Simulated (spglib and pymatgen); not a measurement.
This cell was written in a non-standard basis with a shifted origin.

```
CELL_PARAMETERS angstrom
     -2.50889    -7.02962    -7.80935
      1.19973   -14.37471   -14.80876
      1.07142   -24.73668   -17.85982
ATOMIC_POSITIONS crystal
  Co 0.00949 0.03390 0.38682
  Co 0.00949 0.03390 0.88682
  Cs 0.00949 0.03390 0.51465
  Cs 0.00949 0.03390 0.10328
  Cs 0.00949 0.03390 0.67037
  Cs 0.00949 0.03390 0.25900
  F  0.42640 0.03390 0.78471
  F  0.57961 0.46378 0.20834
  F  0.43937 0.03390 0.20834
  F  0.59258 0.03390 0.98893
  F  0.42640 0.61699 0.98893
  F  0.43937 0.60402 0.56530
  F  0.00949 0.60402 0.63822
  F  0.57961 0.03390 0.56530
  F  0.00949 0.61699 0.20162
  F  0.00949 0.46378 0.13542
  F  0.59258 0.45081 0.78471
  F  0.00949 0.45081 0.57202
  Na 0.00949 0.03390 0.79124
  Na 0.00949 0.03390 0.98240
```

Task: Reduce this cell to its standard setting and name the space group.

Result: Trigonal, point group -3m, Pearson symbol hR20; the primitive cell holds 20 atoms. Sites, in one of the equivalent choices of origin:

Space group R-3m, hexagonal axes (No. 166); a = 6.278 Å, b = 6.278 Å, c = 30.529 Å, α = 90.00°, β = 90.00°, γ = 120.00°

| atom | site | symmetry | x | y | z |
|---|---|---|---|---|---|
| Cs | 6c | 3m | 0.0000 | 0.0000 | 0.2835 |
| Cs | 6c | 3m | 0.0000 | 0.0000 | 0.1278 |
| Na | 6c | 3m | 0.0000 | 0.0000 | 0.4044 |
| Co | 3a | -3m | 0.0000 | 0.0000 | 0.0000 |
| Co | 3b | -3m | 0.0000 | 0.0000 | 0.5000 |
| F | 18h | .m | 0.1433 | 0.2866 | 0.0352 |
| F | 18h | .m | 0.0554 | 0.5277 | 0.1298 |

The structure is the DFT-relaxed one (GGA, GGA+U or r2SCAN) of Materials Project entry mp-558211. (spglib and pymatgen; tolerance 0.01 Å.)
